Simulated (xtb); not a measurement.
A run for xtb: GFN-FF on C2H6GeO (SMILES C=[CH][GeH2][OH]), a point of a torsion scan.

```
$ xtb mol.xyz --gfnff --sp --chrg 0 --uhf 0
10

C      1.73487843    -0.32550870     0.01532570
C      0.75177052     0.42569304    -0.45103525
Ge    -1.03601365     0.47479243     0.36148329
O     -1.75616469    -1.11592247     0.33263488
H      1.59621798    -0.95154207     0.88392203
H      2.71375088    -0.35746381    -0.44056174
H      0.92212106     1.04553213    -1.32168899
H     -1.94366659     1.42506048    -0.39147066
H     -1.06537852     0.75327409     1.83212514
H     -1.76858580    -1.58045874    -0.50114852
```

It printed:

```
[...]
           -------------------------------------------------
          |                Calculation Setup                |
           -------------------------------------------------



          ==================== Thresholds ====================
          CN  :   150.00000
          rep :   500.00000
          disp:  2500.00000
          HB1 :   250.00000
          HB2 :   450.00000

          Pauling EN used:
          Z : 1  EN :  2.20
          Z : 6  EN :  2.55
          Z : 8  EN :  3.44
          Z :32  EN :  2.01
          electric field strengths (au): 0.000

           -------------------------------------------------
          |           Force Field Initialization            |
           -------------------------------------------------

          distances ...
          ----------------------------------------
          generating topology and atomic info file ...
          pair mat ...
          computing topology distances matrix with Floyd-Warshall algo ...
          making topology EEQ charges ...
          #fragments for EEQ constrain: 1
          ----------------------------------------
          generating topology and atomic info file ...
          pair mat ...
          computing topology distances matrix with Floyd-Warshall algo ...
          making topology EEQ charges ...
          #fragments for EEQ constrain: 1
          rings ...
          # BATM   42
          # H in HB   6
          doing iterative Hueckel for 1 subsystem(s) ...

  atom   neighbors  erfCN metchar sp-hybrid imet pi  qest     coordinates
    1  C       3    2.80   0.00         2    0    1  -0.055    3.278445   -0.615122    0.028961
    2  C       3    2.77   0.00         2    0    1  -0.061    1.420640    0.804443   -0.852333
    3  Ge      4    3.48   0.02         3    0    0   0.246   -1.957782    0.897228    0.683104
    4  O       2    1.92   0.00         3    0    0  -0.460   -3.318670   -2.108788    0.628589
    5  H       1    0.97   0.00         0    0    0   0.042    3.016415   -1.798154    1.670371
    6  H       1    0.97   0.00         0    0    0   0.042    5.128246   -0.675509   -0.832541
    7  H       1    0.97   0.00         0    0    0   0.042    1.742556    1.975769   -2.497630
    8  H       1    0.96   0.01         0    0    0  -0.008   -3.672998    2.692974   -0.739772
    9  H       1    0.96   0.01         0    0    0  -0.008   -2.013274    1.423482    3.462215
   10  H       1    0.98   0.01         0    0    0   0.220   -3.342143   -2.986634   -0.947033

          #atoms :   10
          #bonds :   9
          #angl  :   13
          #tors  :   15
          #nmol  :   1
          #optfrag :   1
           -------------------------------------------------
          |                   G F N - F F                   |
          |          A general generic force-field          |
          |                  Version 1.0.3                  |
           -------------------------------------------------
          Number of HB bonds (bound hydrogen)     78
          Number of HB bonds (unbound hydrogen)   30
          Number of XB bonds                      0

 E+G (total)                   0 d,  0 h,  0 min,  0.001 sec
 distance/D3 list               ...        0 min,  0.000 sec (  2.973%)
 non bonded repulsion           ...        0 min,  0.000 sec ( 10.679%)
 dCN                            ...        0 min,  0.000 sec (  1.037%)
 EEQ energy and q               ...        0 min,  0.000 sec ( 12.623%)
 D3                             ...        0 min,  0.000 sec ( 22.270%)
 EEQ gradient                   ...        0 min,  0.000 sec (  4.068%)
 bonds                          ...        0 min,  0.000 sec (  7.391%)
Note: The following floating-point exceptions are signalling: IEEE_UNDERFLOW_FLAG IEEE_DENORMAL
normal termination of xtb
 bend and torsion               ...        0 min,  0.000 sec ( 10.994%)
 bonded ATM                     ...        0 min,  0.000 sec (  5.594%)
 HB/XB (incl list setup)        ...        0 min,  0.000 sec ( 20.256%)

         :::::::::::::::::::::::::::::::::::::::::::::::::::::
         ::                     SUMMARY                     ::
         :::::::::::::::::::::::::::::::::::::::::::::::::::::
         :: total energy              -1.291984286463 Eh    ::
         :: gradient norm              0.048692691223 Eh/a0 ::
         ::.................................................::
         :: bond energy               -1.306850944703 Eh    ::
         :: angle energy               0.022651689343 Eh    ::
         :: torsion energy             0.000559499140 Eh    ::
         :: repulsion energy           0.072234340742 Eh    ::
         :: electrostat energy        -0.076380740667 Eh    ::
         :: dispersion energy         -0.003837318039 Eh    ::
         :: HB energy                 -0.000000064050 Eh    ::
         :: XB energy                  0.000000000000 Eh    ::
         :: bonded atm energy         -0.000360748228 Eh    ::
         :: external energy            0.000000000000 Eh    ::
         :: add. restraining           0.000000000000 Eh    ::
         :: total charge               0.000000000000 e     ::
         :::::::::::::::::::::::::::::::::::::::::::::::::::::

           -------------------------------------------------
          |                Property Printout                |
           -------------------------------------------------

molecular dipole:
                 x           y           z       tot (Debye)
 q only:        0.450       0.404      -0.375       1.809

           -------------------------------------------------
          | TOTAL ENERGY               -1.291984286463 Eh   |
          | GRADIENT NORM               0.048692691223 Eh/α |
           -------------------------------------------------
########################################################################
[WARNING] Runtime exception occurred
-1- gfnff_setup: Could not read topology file.
########################################################################

------------------------------------------------------------------------
------------------------------------------------------------------------
 total:
 SCF:
```

The run finished.

Cost: about 0.04 core-seconds (a rough figure).
